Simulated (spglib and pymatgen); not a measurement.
A powder of Ho(CoSi)2 is tetragonal.

Simulated powder pattern, Co Kα, λ = 1.79026 Å (kinematic, ideal powder, no thermal factors, no anomalous dispersion; the 18 strongest lines at most, above 1 %, up to 2θ = 90°):

| 2θ (°) | I/Imax (%) |
|---|---|
| 21.34 | 1.9 |
| 29.05 | 55 |
| 38.49 | 8.5 |
| 42.52 | 59 |
| 43.48 | 17 |
| 44.43 | 100 |
| 55.56 | 38 |
| 62.44 | 18 |
| 63.91 | 14 |
| 72.39 | 26 |
| 73.07 | 15 |
| 80.48 | 19 |
| 82.47 | 12 |
| 87.07 | 2.9 |
| 88.38 | 15 |
| 89.70 | 3.0 |

Question: Assign Miller indices and find the cell.

Answer: Centring I, a = 3.8409 Å, b = 3.8409 Å, c = 9.6674 Å, α = 90.00°, β = 90.00°, γ = 90.00°. Lines: 21.34° (002), 29.05° (101), 38.49° (110), 42.52° (103), 43.48° (004), 44.43° (112), 55.56° (200), 62.44° (105), 63.91° (211), 72.39° (213), 73.07° (204), 80.48° (116), 82.47° (220), 87.07° (107), 88.38° (215), 89.70° (301). The structure behind the pattern has space group I4/mmm (No. 139); the lines alone need not fix it.

The structure is the DFT-relaxed one (GGA, GGA+U or r2SCAN) of Materials Project entry mp-5835. (spglib and pymatgen; tolerance 0.01 Å.)
